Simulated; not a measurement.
This triplet is an excited state, 1.95 eV above the relaxed singlet at the level frozen-core CCSD(T)/cc-pVTZ // B3LYP-D3(BJ)/def2-TZVP.

Species: CH5GeN, SMILES `[CH3][Ge][NH2]` (excited triplet) (charge 0, multiplicity 3).

Give a relaxed geometry from B3LYP-D3(BJ)/def2-TZVP.

Several could match; the one computed here: the end point of this relaxation, one of several conformers (outside a Z-matrix the atoms follow the SMILES, hydrogens last).
Bond lengths (Å): C1–Ge2 2.026, C1–H4 1.088, C1–H5 1.088, C1–H6 1.087, Ge2–N3 1.875, N3–H7 1.013, N3–H8 1.013. Angles (°): Ge2–C1–H4 108.2, Ge2–C1–H5 108.1, Ge2–C1–H6 108.2, H4–C1–H5 111.0, H4–C1–H6 110.6, H5–C1–H6 110.6, C1–Ge2–N3 111.1, Ge2–N3–H7 116.3, Ge2–N3–H8 116.3, H7–N3–H8 109.2.
